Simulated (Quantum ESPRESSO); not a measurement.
**SrCl2 (Fm-3m): a worked LO-TO splitting**

Wanted: the LO mode of SrCl2 (Fm-3m) from the TO mode and the field response.

Calculated with Quantum ESPRESSO 7.5; DFT LDA, scalar-relativistic, plane waves, PseudoDojo norm-conserving pseudopotentials.

## 1. Set-up

It takes space group Fm-3m (No. 225, cubic). Conventional cell: a = 6.799 Å, b = 6.799 Å, c = 6.799 Å, α = 90.00°, β = 90.00°, γ = 90.00°. Sr has 8 Cl at 2.94 Å nearest. Nearest to Cl lie 4 Sr at 2.94 Å. Farther neighbours and most contacts between anions are not listed.

This is the cell after its relaxation at this level of theory, not the database cell from which that began.

## 2. What the response run gave

A linear-response run on the relaxed cell, with the response to an electric field; only its zone-centre results are used. Cutoff 68 Ry, k mesh 6×6×6.

Output:

```text
[banners, grids, parts of the stress and lines that vanish by symmetry left out]
Program PHONON v.7.5
     Reading xml data from directory:

[...]
Exchange-correlation= PW
                           (   1   4   0   0   0   0   0)
[...]
kinetic-energy cut-off    =      68.0000  Ry
     charge density cut-off    =     272.0000  Ry
     convergence threshold     =      1.0E-18
[...]
Exchange-correlation= PW
                           (   1   4   0   0   0   0   0)
[...]
q = (   0.0000000   0.0000000   0.0000000 )
     49 Sym.Ops. (with q -> -q+G )
     G cutoff =  568.6600  (  39957 G-vectors)     FFT grid: ( 48, 48, 48)
     number of k points=    16
[...]
Mode symmetry, O_h (m-3m)  point group:
[...]
Dielectric constant
[...]
End of electric fields calculation
          Dielectric constant in cartesian axis
          (       3.131718047       0.000000000       0.000000000 )
          (       0.000000000       3.131718047       0.000000000 )
          (       0.000000000       0.000000000       3.131718047 )
          Effective charges (d Force / dE) in cartesian axis without acoustic sum rule applied (asr)
           atom    1  Sr    Mean Z*:        2.48849
      Ex  (        2.48849        0.00000       -0.00000 )
      Ey  (        0.00000        2.48849        0.00000 )
      Ez  (       -0.00000       -0.00000        2.48849 )
           atom    2  Cl    Mean Z*:       -1.24507
      Ex  (       -1.24507        0.00000       -0.00000 )
      Ey  (        0.00000       -1.24507       -0.00000 )
      Ez  (       -0.00000       -0.00000       -1.24507 )
           atom    3  Cl    Mean Z*:       -1.24507
      Ex  (       -1.24507        0.00000       -0.00000 )
      Ey  (        0.00000       -1.24507        0.00000 )
      Ez  (       -0.00000        0.00000       -1.24507 )
          Effective charges Sum: Mean:       -0.00166
[...]
Effective charges (d Force / dE) in cartesian axis with asr applied:
           atom    1  Sr    Mean Z*:        2.48904
[...]
atom    2  Cl    Mean Z*:       -1.24452
[...]
atom    3  Cl    Mean Z*:       -1.24452
[...]
Representation #   1 modes #   1   2   3
[...]
End of self-consistent calculation
     Convergence has been achieved
     Representation #   2 modes #   4   5   6
[...]
End of self-consistent calculation
     Convergence has been achieved
     Representation #   3 modes #   7   8   9
[...]
End of self-consistent calculation
     Convergence has been achieved
[...]
Dielectric constant in cartesian axis
          (       3.131718047       0.000000000       0.000000000 )
          (       0.000000000       3.131718047       0.000000000 )
          (       0.000000000       0.000000000       3.131718047 )
          Effective charges (d Force / dE) in cartesian axis without acoustic sum rule applied (asr)
           atom    1  Sr    Mean Z*:        2.48849
      Ex  (        2.48849        0.00000       -0.00000 )
      Ey  (        0.00000        2.48849        0.00000 )
      Ez  (       -0.00000       -0.00000        2.48849 )
           atom    2  Cl    Mean Z*:       -1.24507
      Ex  (       -1.24507        0.00000       -0.00000 )
      Ey  (        0.00000       -1.24507       -0.00000 )
      Ez  (       -0.00000       -0.00000       -1.24507 )
           atom    3  Cl    Mean Z*:       -1.24507
      Ex  (       -1.24507        0.00000       -0.00000 )
      Ey  (        0.00000       -1.24507        0.00000 )
      Ez  (       -0.00000        0.00000       -1.24507 )
          Effective charges Sum: Mean:       -0.00166
[...]
Effective charges (d Force / dE) in cartesian axis with asr applied:
           atom    1  Sr    Mean Z*:        2.48904
[...]
atom    2  Cl    Mean Z*:       -1.24452
[...]
atom    3  Cl    Mean Z*:       -1.24452
[...]
q = (    0.000000000   0.000000000   0.000000000 )
[...]
freq (    1) =       0.011566 [THz] =       0.385809 [cm-1]
     freq (    2) =       0.011566 [THz] =       0.385809 [cm-1]
     freq (    3) =       0.011566 [THz] =       0.385809 [cm-1]
     freq (    4) =       4.657865 [THz] =     155.369662 [cm-1]
     freq (    5) =       4.657865 [THz] =     155.369662 [cm-1]
     freq (    6) =       4.657865 [THz] =     155.369662 [cm-1]
     freq (    7) =       5.743537 [THz] =     191.583762 [cm-1]
     freq (    8) =       5.743537 [THz] =     191.583762 [cm-1]
     freq (    9) =       5.743537 [THz] =     191.583762 [cm-1]
[...]
Mode symmetry, O_h (m-3m)  point group:
     freq (   1-   3) =          0.4  [cm-1]   --> T_1u G_15  G_4- I
     freq (   4-   6) =        155.4  [cm-1]   --> T_1u G_15  G_4- I
     freq (   7-   9) =        191.6  [cm-1]   --> T_2g G_25' G_5+ R

   JOB DONE.
```

| quantity | value |
| --- | --- |
| cell volume Ω (Å³) | 78.569 |
| mass of Sr (u) | 87.620 |
| mass of Cl (u) | 35.450 |
| Born charge of Sr, raw (e) | 2.489 |
| Born charge of Cl, raw (e) | -1.245 |
| ε∞ | 3.132 |
| ω(TO) after the sum rule (cm⁻¹) | 155.4 |

## 3. The calculation

The charges must sum to zero over the cell; taking off their mean, -0.001 e, leaves Z* = 2.489 e on Sr. In the polar mode Sr moves against the two Cl, so the reduced mass is μ = 87.62 × 70.90 / 158.52 = 39.189 u.

A longitudinal wave builds up a field that adds to the restoring force: ω(LO)² = ω(TO)² + 4π Z*² / (μ Ω ε∞), in Hartree atomic units. With μ = 71437 electron masses and Ω = 530.21 bohr³ the second term is 6.5634e-07 Ha², or 31615 cm⁻² (1 Ha = 219474.6 cm⁻¹).

So ω(LO) = √(24140 + 31615) = 236.1 cm⁻¹, and by the Lyddane-Sachs-Teller relation ε₀ = ε∞ (ω(LO)/ω(TO))² = 7.23.

## 4. Check against the program

The analysis program adds the same non-analytic term to the full matrix, here for q along (1 0 0).

Output:

```text
[banners, grids, parts of the stress and lines that vanish by symmetry left out]
[banner, memory and clock lines left out]
Program DYNMAT v.7.5

     Reading Dynamical Matrix from file g.dyn
     ...Force constants read
     ...epsilon and Z* read

     Polarizability (A^3 units)
     multiply by 0.584600 for Clausius-Mossotti correction
        13.328262    0.000000    0.000000
         0.000000   13.328262    0.000000
         0.000000    0.000000   13.328262

     IR activities are in (D/A)^2/amu units

# mode   [cm-1]    [THz]      IR
    1      0.00    0.0000    0.0000
    2      0.00    0.0000    0.0000
[...]
8    191.58    5.7435    0.0000
    9    236.12    7.0788    3.6473

[end of the log left out, with the tail of the file of modes that dynmat.x writes under the same name]
```

ε₀ comes from the program's run without a direction of q.

| quantity | by hand | program |
| --- | --- | --- |
| ω(LO) (cm⁻¹) | 236.1 | 236.1 |
| ε₀ | 7.23 | 7.23 |

## 5. Summary of results

```yaml
to_mode: 155.4 cm⁻¹
lo_mode: 236.1 cm⁻¹
static_dielectric_constant: 7.233
```

In words: The LO mode of SrCl2 (Fm-3m) lies at 236 cm⁻¹, 81 cm⁻¹ above the TO mode; the formula meets the program within 0.1 cm⁻¹, as it must for a cubic crystal with one polar mode. ω(LO)² − ω(TO)² goes with Z*²/ε∞: an error of 5 % in ε∞ would move the LO mode by 3.2 cm⁻¹, and semilocal functionals tend to overestimate ε∞. These are harmonic values at zero temperature, at the volume of this functional, for the structure held cubic; stability elsewhere in the zone is no part of this calculation.

Wall times in the study that this comes from, which may hold more runs than are used here (LDA, SrCl2, 3 atoms), on shared hosts:

| program | run | k-mesh | cutoff | hardware | runs | wall time |
| --- | --- | --- | --- | --- | --- | --- |
| Quantum ESPRESSO's pw.x | SCF | 4×4×4 | 68 Ry | 4 MPI ranks of Intel Xeon Platinum 8259CL at 2.50GHz (Skylake/Cascade Lake) | 1 | 5.1 s |
| Quantum ESPRESSO's pw.x | cell relaxation | 6×6×6 | 82 Ry | 4 MPI ranks of Intel Xeon Platinum 8259CL at 2.50GHz (Skylake/Cascade Lake) | 1 | 56 s |
| Quantum ESPRESSO's pw.x | SCF | 6×6×6 | 68 Ry | 4 MPI ranks of Intel Xeon Platinum 8259CL at 2.50GHz (Skylake/Cascade Lake) | 1 | 9.3 s |
| Quantum ESPRESSO's ph.x | phonons by linear response | 6×6×6 | 68 Ry | 4 MPI ranks of Intel Xeon Platinum 8259CL at 2.50GHz (Skylake/Cascade Lake) | 1 | 3 min |
| Quantum ESPRESSO's dynmat.x | zone-centre modes, IR and Raman | 6×6×6 | 68 Ry | 1 thread of Intel Xeon Platinum 8259CL at 2.50GHz (Skylake/Cascade Lake) | 2 | 0.66 s each |

Each time is that of one step. Some steps read the files of earlier runs, which need not all be listed here.

[Host names and launcher messages were left out of these logs when they were recorded.]

[Logs are printed without paths, hosts, clocks, repeated set-up lines and the standing remarks that a program may print on its own settings, such as how far it seeks lower states.]

[Hosts, paths, dates, database ids (printed as entryN), source tags and the programs' standing remarks are cut or masked in the printed files.]
